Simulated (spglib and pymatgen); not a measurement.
Space group P6₃mc (No. 186); a = 10.0627 Å, b = 10.0627 Å, c = 7.6385 Å, α = 90.00°, β = 90.00°, γ = 120.00°

| atom | site | symmetry | x | y | z |
|---|---|---|---|---|---|
| Ba | 2b | 3m. | 0.3333 | 0.6667 | 0.4297 |
| Ba | 6c | .m. | 0.3907 | 0.1953 | 0.4955 |
| Cl | 6c | .m. | 0.5299 | 0.0597 | 0.2106 |
| Cl | 6c | .m. | 0.1453 | 0.2906 | 0.3930 |
| O | 2b | 3m. | 0.3333 | 0.6667 | 0.0983 |

The cell is strained by -3 % along [111]; perpendicular directions and fractional coordinates are kept.

Give the symmetry of the changed crystal and its independent sites.

Monoclinic, point group m (order 2, from 12), Pearson symbol mS44. Geometry alone; nothing is said of energy. Sites in one of the equivalent settings:

Space group Cc (No. 9); a = 9.8722 Å, b = 17.4291 Å, c = 7.5555 Å, α = γ = 90.00°, β = 91.68°

```tsv
atom	site	symmetry	x	y	z
Ba	4a	1	0.0000	0.3333	0.0703
Ba	4a	1	0.2930	0.0977	0.0045
Ba	4a	1	0.0000	0.1953	0.5045
Ba	4a	1	0.2070	0.5977	0.0045
Cl	4a	1	0.2948	0.2351	0.2894
Cl	4a	1	0.0000	0.5299	0.2894
Cl	4a	1	0.2052	0.7351	0.2894
Cl	4a	1	0.2820	0.4273	0.1070
Cl	4a	1	0.0000	0.1453	0.1070
Cl	4a	1	0.2180	0.0727	0.6070
O	4a	1	0.0000	0.3333	0.4017
```

The structure is the DFT-relaxed one (GGA, GGA+U or r2SCAN) of Materials Project entry mp-23063. Worked out with spglib and pymatgen to 0.01 Å.
